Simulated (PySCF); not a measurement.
Isomers of CH5B3. All species are isolated molecules in the gas phase. One relaxed conformer stands for each flexible species; it need not be the lowest. Strings in code marks are SMILES.

Quantity: vertical ionisation energy (energy after one electron is removed minus that of the parent at the parent's geometry), in eV.

Level 1: CAM-B3LYP-D3(BJ)/def2-TZVP (PySCF)
Level 2: B3LYP/6-31G* // CAM-B3LYP-D3(BJ)/def2-TZVP (PySCF)
Level 3: minus the HOMO energy of HF/STO-3G // CAM-B3LYP-D3(BJ)/def2-TZVP (PySCF)
Level 4: minus the HOMO energy of SVWN5/6-31G* // CAM-B3LYP-D3(BJ)/def2-TZVP (PySCF)

| species | level 2 | level 3 | level 4 |
|---|---|---|---|
| `BB1BC1` | 9.39 | 8.26 | 5.97 |
| `BBB=C` | 8.90 | 7.13 | 5.82 |
| `B=BBC` | 7.94 | 5.46 | 4.91 |

Q: What does level 1 give for each, and how far do the other levels lie from it on average?

A: 
- `BB1BC1`: 9.60
- `BBB=C`: 9.11
- `B=BBC`: 8.14
Mean absolute difference from level 1, which has limits of its own, over these rows (drawn at random from the members that have all these levels): level 2 0.209 eV, level 3 2.01 eV, level 4 3.39 eV.
